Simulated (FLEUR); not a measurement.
# 1 ML Fe on Cu(001), 2 substrate layers: one coupling from two orders, and a test

Can a spin model with one coupling foretell the energy of a further order of 1 ML Fe on Cu(001), 2 substrate layers?

Program: FLEUR MaX-R8.1. Level of theory: LDA (VWN); all-electron FLAPW film, Dirac cores, scalar-relativistic bands. Results are calculated unless marked as measured.

## Step 1: Starting point

The cell holds 3 atoms: 2 Cu and 1 Fe. Its edges and angles: a = 2.556 Å, b = 2.556 Å, c = 17.589 Å, α = 90.0°, β = 90.0°, γ = 90.0°. Pseudomorphic film on a typed substrate lattice, hard-sphere layer spacings, unrelaxed. Vacuum lies along c.

## Step 2: The parallel order

All energies count from this run.

inpgen writes inp.xml from crystal.txt; cutoffs, mixing, functional, smearing and local orbitals are then set in the file. The k list default-1 (kpts.xml, not shown) is a Γ-centred 10×10×1 mesh; where the ranks do not divide the number of points, some are split in two of half the weight.

File inp.xml:

```
<?xml version="1.0" encoding="UTF-8" standalone="no"?>
<fleurInput fleurInputVersion="0.39">
   <comment>
      FeCu2
   </comment>
   <calculationSetup>
      <cutoffs Kmax="3.6" Gmax="10.8" GmaxXC="10.8" numbands="0"/>
      <scfLoop itmax="120" minDistance="0.00002" maxIterBroyd="15" imix="Anderson" alpha="0.03" precondParam="0.0" spinf="2.0" sdNocoIR="T"/>
      <coreElectrons ctail="T" frcor="F" kcrel="0" coretail_lmax="0"/>
      <xcFunctional name="vwn" relativisticCorrections="F"/>
      <magnetism jspins="2"/>
      <soc l_soc="F" theta="0.0" phi="0.0" spav="F"/>
      <expertModes spex="0" secvar="F"/>
      <geometryOptimization l_f="F" forcealpha="1.0" forcemix="BFGS" epsdisp="0.00001" epsforce="0.00001"/>
      <ldaU l_linMix="F" mixParam="0.05" spinf="1.0"/>
   </calculationSetup>
   <cell>
      <bzIntegration valenceElectrons="38.0" mode="hist" fermiSmearingEnergy="0.00183747">
         <kPointListSelection listName="default-1"/>
         <xi:include xmlns:xi="http://www.w3.org/2001/XInclude" href="kpts.xml"> </xi:include>
      </bzIntegration>
      <xi:include xmlns:xi="http://www.w3.org/2001/XInclude" href="sym.xml"> </xi:include>
      <filmLattice scale="1.0" dVac="12.14" dTilda="14.64">
         <bravaisMatrixFilm>
            <row-1>    4.8305009121673983     0.0000000000000000</row-1>
            <row-2>    0.0000000000000000     4.8305009121673983</row-2>
         </bravaisMatrixFilm>
         <vacuumEnergyParameters vacuum="1" spinUp="-.25" spinDown="-.25"/>
         <vacuumEnergyParameters vacuum="2" spinUp="-.25" spinDown="-.25"/>
      </filmLattice>
   </cell>
   <atomSpecies>
      <species name="Copper (Cu)" element="Cu" atomicNumber="29">
         <mtSphere radius="2.28" gridPoints="753" logIncrement="0.016"/>
         <atomicCutoffs lmax="8" lnonsphr="6"/>
         <electronConfig flipSpins="F">
            <coreConfig>(1s1/2) (2s1/2) (2p1/2) (2p3/2) (3s1/2) (3p1/2) (3p3/2)</coreConfig>
            <valenceConfig>(4s1/2) (3d3/2) (3d5/2)</valenceConfig>
            <stateOccupation state="(4s1/2)" spinUp="0.500000" spinDown="0.500000"/>
         </electronConfig>
         <energyParameters s="4" p="4" d="3" f="4"/>
      </species>
      <species name="Iron (Fe) 2.801" element="Fe" atomicNumber="26">
         <mtSphere radius="2.28" gridPoints="753" logIncrement="0.016"/>
         <atomicCutoffs lmax="8" lnonsphr="6"/>
         <electronConfig flipSpins="F">
            <coreConfig>(1s1/2) (2s1/2) (2p1/2) (2p3/2)</coreConfig>
            <valenceConfig>(3s1/2) (3p1/2) (3p3/2) (4s1/2) (3d3/2) (3d5/2)</valenceConfig>
            <stateOccupation state="(3d3/2)" spinUp="1.4005" spinDown="0.9995"/>
            <stateOccupation state="(3d5/2)" spinUp="3.0" spinDown="0.6"/>
         </electronConfig>
         <energyParameters s="4" p="4" d="3" f="4"/>
         <lo type="SCLO" l="0" n="3" eDeriv="0"/>
         <lo type="SCLO" l="1" n="3" eDeriv="0"/>
      </species>
   </atomSpecies>
   <atomGroups>
      <atomGroup species="Copper (Cu)">
         <filmPos label="                   1">.0000000000 .0000000000 -3.3914075774</filmPos>
         <force calculate="T" relaxXYZ="TTT"/>
      </atomGroup>
      <atomGroup species="Copper (Cu)">
         <filmPos label="                   2">1.000/2.000 1.000/2.000 .0242644641</filmPos>
         <force calculate="T" relaxXYZ="TTT"/>
      </atomGroup>
      <atomGroup species="Iron (Fe) 2.801">
         <filmPos label="                   3">.0000000000 .0000000000 3.3914075774</filmPos>
         <force calculate="T" relaxXYZ="TTT"/>
      </atomGroup>
   </atomGroups>
   <output dos="F" band="F" slice="F">
      <bandDOS minEnergy="-.5*Htr" maxEnergy="0.5*Htr" sigma="0.015" storeEVData="T"/>
      <plotting iplot="0" polar="F">
         <plot TwoD="T" vec1="  1.0  0.0  0.0" vec2="  0.0  1.0  0.0" vec3="  0.0  0.0  1.0" zero="  0.0  0.0 -0.5" file="plot"/>
      </plotting>
      <moessbauerParams electricFieldGradient="F" isomerShift="F" coreHyperfine="F" valenceHyperfine="F"/>
   </output>
</fleurInput>
```

File crystal.txt:

```
FeCu2
&input film=T cartesian=F /
2.55619100000  0.00000000000  0.00000000000
0.00000000000  2.55619100000  0.00000000000
0.00000000000  0.00000000000  1.00000000000
1.8897261246
1.0 1.0 1.0

3
29 0.00000000000  0.00000000000  -3.39140757737
29 0.50000000000  0.50000000000  0.02426446405
26 0.00000000000  0.00000000000  3.39140757737 : 2.801

&kpt div1=10 div2=10 div3=1 gamma=T /
```

On the command line:

```
$ OMP_NUM_THREADS=1 inpgen -f crystal.txt > inpgen.log  # inp.xml is then edited as shown
$ OMP_NUM_THREADS=1 mpirun -n 4 fleur_MPI > fleur.log
```

What it wrote:

```text
Welcome to FLEUR        (www.flapw.de)
      MaX-Release 8.1          (www.max-centre.eu)

 ========== k-point set info ==========
 Selected k-point list: default-1
 k-point list type: mesh
 0 x 0 x 0
 Number of k points: 24

 [... set-up left out ...]
 Iteration:     1   Distance:     118.56924785 me/bohr^3
 Iteration:     2   Distance:      47.62393374 me/bohr^3
 Iteration:     3   Distance:      27.22934962 me/bohr^3
 Iteration:     4   Distance:      23.10518047 me/bohr^3
 Iteration:     5   Distance:       8.79805062 me/bohr^3
[...]
<sumOfEigenvalues value="    -2663.9068143219">
               <coreElectrons value="-2636.1881442535"/>
               <valenceElectrons value="-27.7186700684"/>
            </sumOfEigenvalues>
         [... left out ...]
            <freeEnergy value="-4575.4974642548"/>
            <extrapolationTo0K value="-4575.4969934289"/>
         </totalEnergy>
         <densityConvergence units="me/bohr^3">
            <chargeDensity spin="1" distance="0.0000039728"/>
            <chargeDensity spin="2" distance="0.0000041491"/>
            <overallChargeDensity distance="0.0000070022"/>
            <spinDensity distance="0.0000041189"/>
         </densityConvergence>
      </iteration>
```

Wall time 35 s (4 MPI ranks of Arm Neoverse V2, shared host); peak memory 0.29 GiB.

Spin moment in the muffin-tin sphere by atom:

```
atom  spin moment in the muffin-tin sphere (μB)
 Cu1                                      -0.01
 Cu2                                       0.06
 Fe3                                       2.79
```

Read from the output:

- free energy: -124505.6288 eV
- program's band gap on this mesh (in a metal only a level spacing): 0.008832 eV
- magnetization: 2.874 μB
- final state: ferromagnetic

After 41 cycles the largest moment stands at 2.79 μB.

## Step 3: The orders used for the fit

The other orders were run with the same settings, on meshes that hold the same points. Free energies are divided by the number of Fe atoms; q is in fractions of the reciprocal vectors of the first run's cell.

```
            order  atoms     mesh  free energy (eV)     eV per Fe  largest moment (μB)
              F +      3  10×10×1      -124505.6288  -124505.6288                 2.79
AF q=(0,1/2,0) +-      6   10×5×1      -249010.8734  -124505.4367                 2.64
```

## Step 4: Counting neighbours

With E = −Σ J e_i·e_j over ordered pairs of unit vectors, turning a neighbour from parallel to opposed costs 2J a Fe atom. So an order lies 2 Σ n J over the parallel one, n being the opposed neighbours in each shell.

```
shell  distance (Å)  neighbours  opposed in AF q=(0,1/2,0) +-  opposed in AF q=(1/2,1/2,0) +-
   J1          2.56           4                             2                               4
   J2          3.61           4                             4                               0
```

Only J1 is kept.

## Step 5: Solving

```
2 × 2 × J1 = +192.1 meV    (AF q=(0,1/2,0) +-)
J1 = +48.02 meV
```

## Step 6: The test

The couplings now give the orders that were left out:

```
2 × 4 × (+48.02) = +384.2 meV    (AF q=(1/2,1/2,0) +-)
```

The runs themselves:

```
              order  atoms    mesh  free energy (eV)     eV per Fe  largest moment (μB)  over the parallel order (meV)  foretold (meV)
AF q=(1/2,1/2,0) +-      6  5×10×1      -249010.5623  -124505.2811                 2.57                         +347.6          +384.2
```

## Step 7: One more shell

One try is to add the next shell, though changing moments can also cause the miss. Both differences then fix both couplings, and no order is left for a test.

```
2 × 2 × J1 + 2 × 4 × J2 = +192.1 meV    (AF q=(0,1/2,0) +-)
2 × 4 × J1 = +347.6 meV    (AF q=(1/2,1/2,0) +-)
J1 = +43.45 meV
J2 = +2.29 meV
```

## Step 8: What came out

| Property | Result |
| --- | --- |
| effective coupling of the reversed pairs, counted on J1 (Fe–Fe at 2.56 Å) | 48.0 meV |
| largest miss on the orders left out | 37 meV |
| J1 with two shells | 43.5 meV |
| J2 with two shells | 2.29 meV |

What this shows: The model misses the order left out by 37 meV, 11 % of the largest distance from the parallel order, so it holds only roughly. With the next shell added the couplings are J1 = +43.45 and J2 = +2.29 meV, untested. The largest moments of the orders differ by 8.2 % of the greatest. One difference fixes one number: it sums all reversed shells and need not be the coupling of the nearest one, even in sign. A substrate of 2 unrelaxed layers is a model; thickness and relaxation can move these numbers.

[Logs and program files are shortened in this print: banners, set-up blocks, solver, clock and traceback lines can be left out without a mark of their own.]

[Logs are printed without paths, hosts, clocks, repeated set-up lines and the standing remarks that a program may print on its own settings, such as how far it seeks lower states.]

[Hosts, paths, dates, database ids (printed as entryN), source tags and the programs' standing remarks are cut or masked in the printed files.]

[Where a cell is said to come from a database of computed structures, the database is the Materials Project.]
